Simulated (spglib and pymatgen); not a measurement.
CrB in Cmcm

```cif
data_B4Cr4
_chemical_formula_sum 'Cr4 B4'
_space_group_name_H-M_alt 'Cmcm'
_space_group_IT_number 63
_space_group_name_Hall '-C 2c 2'
_cell_length_a 2.90339
_cell_length_b 7.79829
_cell_length_c 2.90195
_cell_angle_alpha 90.000
_cell_angle_beta 90.000
_cell_angle_gamma 90.000
loop_
_atom_site_label
_atom_site_type_symbol
_atom_site_symmetry_multiplicity
_atom_site_Wyckoff_symbol
_atom_site_fract_x
_atom_site_fract_y
_atom_site_fract_z
_atom_site_occupancy
Cr1 Cr 4 c 0.00000 0.14538 0.75000 1
B1 B 4 c 0.00000 0.56494 0.25000 1
```

Q: Do the factor-group analysis of the Γ-point phonons.

A: Point group mmm, 4 atoms in the primitive cell, 12 modes. Γ = 2Ag + 2B1g + 2B3g + 2B1u + 2B2u + 2B3u. Acoustic: B1u + B2u + B3u. IR active: B1u + B2u + B3u. Raman active: 2Ag + 2B1g + 2B3g. Silent: none. (Labels as in phonopy's character tables, standard setting.)

Q: State what symmetry allows for the dielectric, piezoelectric and elastic tensors.

A: 
| Item | Result |
|---|---|
| Point group | mmm |
| Centre of inversion | yes |
| Chiral (Sohncke) group | no |
| Spontaneous polarisation | forbidden |
| Dielectric tensor | 3 independent; non-zero ε11, ε22, ε33 |
| Piezoelectric tensor | all zero |
| Elastic tensor | 9 independent; non-zero C11, C12, C13, C22, C23, C33, C44, C55, C66 |

(Cartesian frame: a along x, b in the xy plane; Voigt indices.)

Structure: Materials Project mp-260, relaxed with DFT. By spglib and pymatgen, symprec 0.01 Å.
